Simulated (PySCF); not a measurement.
Gas-phase reaction: TiF4 + TiCl4 + 2 FO = 2 TiOCl2 + 3 F2

Computed with PySCF (xtb for GFN2) and rigid-rotor harmonic-oscillator thermochemistry at 1 bar. S°(298 K) at PBE0/def2-TZVP differs from the NASA 1993 table for TiOCl2 (+10 J/mol/K); whether the harmonic model or the table's entry is off was not settled. † marks an energy on the PBE0/def2-TZVP geometry and frequencies; other levels use their own. MP2 and CCSD(T) freeze the core. 6-31G* has spherical d functions here. Open shells (unrestricted): FO (multiplicity 2, electronic degeneracy 4); the rest are closed-shell singlets. GFN2 has no spin-polarisation term. Spin-orbit splitting is ignored; it lowers the true energy and changes the entropy of FO. MP2 isn't extrapolated to the basis-set limit; its ΔH°(298 K) is 797.4 kJ in def2-SVP and 788.8 kJ in def2-TZVPP. CCSD(T) isn't extrapolated to the basis-set limit. The harmonic model lacks anharmonicity and excited electronic states, which grow with temperature; levels with a mode under 35 cm⁻¹ are left out. Soft modes under 120 cm⁻¹ make the harmonic entropy rough for TiCl4, TiOCl2. Warning, large T1 diagnostic: TiCl4, TiF4, TiOCl2 (CCSD(T)/def2-SVP†). Warning, point group unlike the PBE0 one: TiOCl2 (GFN2-xTB).

| level | ΔE electronic, kJ | ΔH°(298 K), kJ | ΔS°(298 K), J/K | ΔG°(600 K), kJ |
|---|---|---|---|---|
| CCSD(T)/def2-SVP† | 900 | 897 | 175 | 793 |
| GFN2-xTB | 1085 | 1078 | 154 | 986 |
| HF/6-31G* | 1191 | 1190 | 164 | 1093 |
| M06-2X/def2-TZVP† | 986 | 983 | 175 | 880 |
| MP2/def2-SVP† | 800 | 797 | 175 | 694 |
| PBE0/def2-QZVP† | 987 | 984 | 175 | 881 |
| PBE0/def2-SVP† | 979 | 976 | 175 | 872 |
| PBE0/def2-TZVP | 982 | 979 | 175 | 876 |
| LDA/def2-TZVP† | 973 | 970 | 175 | 866 |
ΔH° is lowest at MP2/def2-SVP† and highest at HF/6-31G*. No reference value is set beside these.
